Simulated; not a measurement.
Output of an unnamed-code run (abridged):

```
WARN dft: RAYON_NUM_THREADS=1 ignored (pool sized by the plan → 1); use --threads N
Pseudopotentials: kind: paw
Pseudopotential: Al, paw, valence charge 3
Pseudopotential: Ni, paw, valence charge 18
Crystal: 4 atoms, lattice volume = 46.185 Å³
Basis set: ecut = 420 eV, 895 PW (Γ), exchange–correlation on 48×48×48 points (8 copies of the dense FFT grid, shifted against one another)
Bands: 36, of which v1, the nominal top of the filled ones, is band 29 counted from 1 (28 counted from 0)
Symmetry: 48 space group operations
Space group: Pm-3m (ITA 221), of the structure as read, at distance tolerance 3.6e-5 Å
Magnetic group: BNS 221.92 (UNI 1594), of the structure as read, at distance tolerance 3.6e-5 Å
k-points: 35 of 729
Initial density: superposition of atomic densities (chi_scale 0.1, normalization cell)
Starting moments: Σ|m| = 1.5 μB on 3 of 4 sites
Initial wavefunctions: pseudopotential atomic-orbital guess
Eigensolver: davidson
Functional: x = pbe(κ = 0.804, μ = 0.2195149727645171), c = pbe(β = 0.06672455060314922)
iter 1 solved again at ethr=2.65e-3 eV; its pass at ethr=3.10e-3 eV (dr2=1.51e0 eV) is discarded
SCF iter   1: F=—  HF=-18055.519457 eV  |F-HF|=—  |Δ(HF+E_count)|=         —  Δρ=4.71e-2 (↑4.71e-2 ↓3.49e-2)  dr2=1.51e0  dr2_m=8.88e-2  M=0.941 μB ∫|m|=1.125 μB  β_m=0.30  ethr=2.65e-3  ⟨swp⟩=1.4  Hψ=11754  notcnv=0
Mixer restart at iter 1: flushing history
all-band conjugate gradients solve this SCF's bands
preconditioner: auto → Kerker (q_TF=auto, 2.826 Å⁻¹)
spin=Collinear: Kerker preconditioning applied to the charge; magnetization (m = ρ↑ − ρ↓) channel mixes plain (no charge-response kernel on spin).
SCF iter   2: F=—  HF=-18055.333378 eV  |F-HF|=—  |Δ(HF+E_count)|=   1.86e-1  Δρ=2.75e-2 (↑1.33e-2 ↓2.75e-2)  dr2=4.28e-1  dr2_m=3.90e-2  M=0.959 μB ∫|m|=1.140 μB  β_m=0.29  ethr=2.65e-3  ⟨swp⟩=2.0  Hψ=3928  notcnv=0
SCF iter   3: F=—  HF=-18056.320028 eV  |F-HF|=—  |Δ(HF+E_count)|=   9.87e-1  Δρ=2.37e-2 (↑1.09e-2 ↓2.37e-2)  dr2=4.03e-1  dr2_m=3.00e-2  M=0.927 μB ∫|m|=1.116 μB  β_m=0.19  ethr=7.51e-4  ⟨swp⟩=2.0  Hψ=3450  notcnv=0  defer=128
SCF iter   4: F=—  HF=-18057.008324 eV  |F-HF|=—  |Δ(HF+E_count)|=   6.88e-1  Δρ=1.91e-2 (↑8.56e-3 ↓1.91e-2)  dr2=2.94e-1  dr2_m=2.19e-2  M=0.908 μB ∫|m|=1.096 μB  β_m=0.25  ethr=7.07e-4  ⟨swp⟩=2.0  Hψ=2897  notcnv=0  defer=128
SCF iter   5: F=—  HF=-18057.915956 eV  |F-HF|=—  |Δ(HF+E_count)|=   9.08e-1  Δρ=9.11e-3 (↑7.77e-3 ↓9.11e-3)  dr2=8.63e-2  dr2_m=9.98e-3  M=0.877 μB ∫|m|=1.063 μB  β_m=0.81  ethr=5.16e-4  ⟨swp⟩=2.4  Hψ=4237  notcnv=0  defer=128
SCF iter   6: F=—  HF=-18058.393332 eV  |F-HF|=—  |Δ(HF+E_count)|=   4.77e-1  Δρ=6.16e-3 (↑6.16e-3 ↓1.70e-3)  dr2=1.03e-2  dr2_m=4.38e-3  M=0.755 μB ∫|m|=0.959 μB  β_m=0.90  ethr=1.51e-4  ⟨swp⟩=2.8  Hψ=4457  notcnv=0  defer=128
SCF iter   7: F=—  HF=-18058.390118 eV  |F-HF|=—  |Δ(HF+E_count)|=   3.21e-3  Δρ=5.38e-3 (↑5.08e-3 ↓5.38e-3)  dr2=3.14e-2  dr2_m=3.53e-5  M=0.752 μB ∫|m|=0.954 μB  β_m=0.95  ethr=1.81e-5  ⟨swp⟩=2.1  Hψ=4017  notcnv=0  defer=126
SCF iter   8: F=—  HF=-18058.391829 eV  |F-HF|=—  |Δ(HF+E_count)|=   1.71e-3  Δρ=6.56e-4 (↑6.56e-4 ↓1.58e-4)  dr2=2.08e-4  dr2_m=3.62e-5  M=0.749 μB ∫|m|=0.950 μB  β_m=0.98  ethr=1.81e-5  ⟨swp⟩=2.0  Hψ=4007  notcnv=0  defer=126
SCF iter   9: F=—  HF=-18058.391960 eV  |F-HF|=—  |Δ(HF+E_count)|=   1.31e-4  Δρ=4.56e-4 (↑4.56e-4 ↓2.60e-4)  dr2=1.68e-4  dr2_m=4.74e-6  M=0.750 μB ∫|m|=0.949 μB  β_m=0.99  ethr=3.65e-7  ⟨swp⟩=2.2  Hψ=3814  notcnv=0  defer=126
SCF iter  10: F=—  HF=-18058.391960 eV  |F-HF|=—  |Δ(HF+E_count)|=   1.53e-7  Δρ=1.29e-4 (↑3.51e-5 ↓1.29e-4)  dr2=7.89e-6  dr2_m=1.06e-6  M=0.749 μB ∫|m|=0.948 μB  β_m=0.99  ethr=2.96e-7  ⟨swp⟩=2.0  Hψ=3507  notcnv=0  defer=126
SCF iter  11: F=—  HF=-18058.391975 eV  |F-HF|=—  |Δ(HF+E_count)|=   1.49e-5  Δρ=7.65e-5 (↑3.79e-5 ↓7.65e-5)  dr2=4.08e-6  dr2_m=1.69e-7  M=0.749 μB ∫|m|=0.948 μB  β_m=1.00  ethr=1.38e-8  ⟨swp⟩=1.2  Hψ=2654  notcnv=0  defer=126
SCF iter  12: F=—  HF=-18058.391975 eV  |F-HF|=—  |Δ(HF+E_count)|=   3.32e-7  Δρ=1.35e-6 (↑7.56e-7 ↓1.35e-6)  dr2=9.69e-10  dr2_m=6.23e-11  M=0.749 μB ∫|m|=0.948 μB  β_m=1.00  ethr=7.15e-9  ⟨swp⟩=2.1  Hψ=3334  notcnv=0  defer=126
SCF iter  13: F=-18058.391975 eV  HF=-18058.391975 eV  |F-HF|=7.60e-10  |Δ(HF+E_count)|=   1.99e-9  Δρ=8.89e-7 (↑7.37e-7 ↓8.89e-7)  dr2=7.95e-10  dr2_m=5.89e-12  M=0.749 μB ∫|m|=0.948 μB  ethr=1.70e-12  ⟨swp⟩=6.9  Hψ=9979  notcnv=0
SCF 1 converged in 13 iterations: F = -18058.391975 eV  dr2 = 7.95e-10
SCF converged after 13 iterations
Magnetization: 0.7487 μB (28.8744 up, 28.1256 down)
Absolute magnetization: 0.9484 μB (∫|ρ↑−ρ↓|, with the PAW one-centre terms)
Spin contamination: 0.0114 ħ² per cell (⟨S²⟩ above its minimum at these occupations)
Per-site moments (μB) at R_I (Å): [(-0.017645155376066268, 1.0465096392630637), (0.27869498902903117, 1.0465096392630637), (0.2786949890290315, 1.0465096392630637), (0.27869498902903106, 1.0465096392630637)]
Free energy (F): -18058.391975 eV
Harris-Foulkes:  -18058.391975 eV  (|F-HF|=7.60e-10)
Internal energy: -18058.375172 eV  (E = F + TS)
E sigma→0 (E₀):  -18058.383573 eV
Entropy (-TS):   -0.016803 eV (-4.201 meV/atom)
Fermi energy:    15.401087 eV
--- Per-component energies (eV) ---
  E_band       = -955.836873
  E_kinetic    = 874.854998
  E_local      = -12114.663092  (includes V_loc(G=0)·N_el)
  E_nonlocal   = 1918.431584
  E_hartree    = 5155.147228
  E_xc         = -295.627460
  E_vxc        = -358.966544  (∫ρ·V_xc dr)
  E_paw        = -5359.827995  (= ΣΔE_a)
  E_vpaw       = -1585.793806  (= ΣTr[D̂ρ^β])
  E_aug_tail   = 0.001618  (compensation charges beyond the density's cutoff)
  E_ewald      = -8236.692053
  E_smearing   = -0.016803  (= −TS)
  E_closure    = 0.000000  (closes the sum)
  Σ components = -18058.391975   (vs F -18058.391975, Δ=0.00e0)
--- Forces (eV/Å), atoms counted from 1 ---
  atom   1  Al    -0.00000000     0.00000000    -0.00000000
   [... zero for the other atoms too ...]
  max |Σ_I F_I| component: 1.32e-28 eV/Å
--- Stress (GPa, compression-positive) ---
       -3.084636       0.000000       0.000000
        0.000000      -3.084636       0.000000
        0.000000       0.000000      -3.084636
  P = ⅓ Tr σ = -3.0846 GPa (-30.846 kbar)
  The stress holds the Pulay correction. Without it, at fixed plane waves, as pw.x and ABINIT print it: P = -3.1395 GPa
--- Band table (eV; the first three rows and the last of 70) ---
  k-point 0 ↑: bands = ["-87.7122", "-87.6863", "-87.6863", "-48.1534", "-48.1534", "-48.1534", "-48.0833", "-48.0833", "-48.0833", "-48.0326", "-48.0326", "-48.0326", "5.5375", "11.1788", "11.8360", "11.8360", "12.1720", "12.1720", "12.1720", [...]
  k-point 1 ↑: bands = ["-87.7115", "-87.6870", "-87.6863", "-48.1514", "-48.1514", "-48.1500", "-48.0838", "-48.0838", "-48.0834", "-48.0363", "-48.0341", "-48.0341", "5.6857", "11.2180", "11.7447", "11.9282", "12.1958", "12.1958", "12.2056", [...]
  k-point 2 ↑: bands = ["-87.7096", "-87.6890", "-87.6863", "-48.1457", "-48.1457", "-48.1401", "-48.0856", "-48.0856", "-48.0838", "-48.0470", "-48.0380", "-48.0380", "6.1244", "11.0640", "11.6201", "12.1857", "12.2618", "12.2618", "12.2975", [...]
  k-point 34 ↓: bands = ["-87.3437", "-87.3429", "-87.3429", "-47.8288", "-47.8283", "-47.8283", "-47.7885", "-47.7277", "-47.7277", "-47.7272", "-47.6389", "-47.6389", "9.8769", "11.4785", "11.7373", "11.7373", "13.2104", "13.2109", "13.2109", [...]
```

The structure:

```
CELL_PARAMETERS angstrom
      3.58785     0.00000     0.00000
      0.00000     3.58785     0.00000
      0.00000     0.00000     3.58785
ATOMIC_POSITIONS crystal
  Al 0.00000 0.00000 0.00000
  Ni 0.00000 0.50000 0.50000
  Ni 0.50000 0.00000 0.50000
  Ni 0.50000 0.50000 0.00000
```
Moments meant for the start (each program seeds them in its own way; μB, in the order of the atoms Al Ni Ni Ni): 0.0 0.5 0.5 0.5.

### Question
Write an input that gives this output.

### Answer
Other spellings and defaults could give the same log, and not every line can be read from it. The input that was run (DFT, PBE, plane waves, default PAW files):

Input for the unnamed code:
```yaml
# Ni3Al
crystal:
  lattice:
    - [3.587850, 0.000000, 0.000000]
    - [0.000000, 3.587850, 0.000000]
    - [0.000000, 0.000000, 3.587850]
  atoms:
    - { symbol: Al, position: [0.000000, 0.000000, 0.000000] }
    - { symbol: Ni, position: [0.000000, 0.500000, 0.500000], spin: 0.5 }
    - { symbol: Ni, position: [0.500000, 0.000000, 0.500000], spin: 0.5 }
    - { symbol: Ni, position: [0.500000, 0.500000, 0.000000], spin: 0.5 }
basis:
  ecutwfc: 420.0 eV
kpoints:
  mp_grid: { grid: [9, 9, 9] }
hamiltonian:
  xc: pbe
  pseudopotentials: { kind: paw }
magnetization:
  spin_polarized: true
scf:
  occupations: { method: gaussian, width: 0.1 eV }
output:
  forces: true
  eigenvalues: true
  stress: true
```

The starting cell has typed, rounded lattice constants, without a prior relaxation at this level. Its lattice was rescaled by up to half a per cent. The magnetic order is the one reached from the typed start; others were not searched systematically. With a pressure of about -3 GPa the cell is away from its equilibrium volume at this level. The unnamed code's pressure includes its estimate of the finite-basis (Pulay) stress.

The unnamed code is a first-principles code.
